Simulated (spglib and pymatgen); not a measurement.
## Sc₂ZnS₄ in Fd-3m

Space group Fd-3m, origin choice 1 (No. 227); a = b = c = 10.5004 Å, α = β = γ = 90.00°

```csv
atom,site,symmetry,x,y,z
Sc,16c,.-3m,0.1250,0.1250,0.1250
Zn,8b,-43m,0.5000,0.5000,0.5000
S,32e,.3m,0.3706,0.3706,0.3706
```

Problem. What layers does a cut along (001) meet, and what is the surface unit cell?

Solution. Surface mesh 7.425 Å × 7.425 Å, angle 90.0°, area 55.13 Å². The stacking repeats (up to a lateral shift) every 5.250 Å. Layers (atoms within 0.1 Å grouped), per mesh:

```json
[
 {"layer": "1", "height (Å)": "0.00", "atoms": "Zn", "gap to next (Å)": "1.31"},
 {"layer": "2", "height (Å)": "1.31", "atoms": "S4 Sc2", "gap to next (Å)": "1.31"},
 {"layer": "3", "height (Å)": "2.63", "atoms": "Zn", "gap to next (Å)": "1.31"},
 {"layer": "4", "height (Å)": "3.94", "atoms": "S4 Sc2", "gap to next (Å)": "1.31"}
]
```

Structure: Materials Project mp-1001012, relaxed with DFT. (spglib and pymatgen; tolerance 0.01 Å.)
